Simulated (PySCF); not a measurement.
A structure optimised at PBE-D3(BJ)/def2-SVP, used in a PySCF frequency run:

```
B
O 1 1.3507
H 2 0.9732 1 112.27
O 1 1.3850 2 125.44 3 180.00
C 4 1.4640 1 95.08 2 180.00
H 5 1.1116 4 111.80 1 118.15
H 5 1.1116 6 109.89 4 -124.76
C 5 1.5566 6 115.36 7 -132.49
O 8 1.2089 5 132.91 6 64.94
```
Charge 0, spin multiplicity 1.

Question: Write its SMILES, formula and point group.

Answer: O=C1COB1O, C2H3BO3, Cs

Question: What are its rotational constants (standard atomic weights)?

Answer: 5.8705, 3.4230, 2.1936 GHz
